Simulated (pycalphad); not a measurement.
All values are pycalphad results on the COST 507 light-alloy database (1999) (1 atm), not direct measurements. These are 1990s assessments: newer ones move some temperatures and phases. Phase fractions are per mole of atoms.

Problem. Give the equilibrium state of Li-0.18Al (at.%) at 340 K.

Solution. BCC_A2, fraction 0.994, with 0.01 Al at.%; AL4LI9, fraction 0.006, with 30.8 Al at.%.

Problem. Give the equilibrium state of Li-0.18Al (at.%) at 450 K.

Solution. BCC_A2, fraction 0.806, with 0.06 Al at.%; LIQUID, fraction 0.194, with 0.70 Al at.%.

Database names, with the compositions (at.%) that they take in these runs: AL4LI9: Li 69 Al 31. BCC_A2 is bcc.
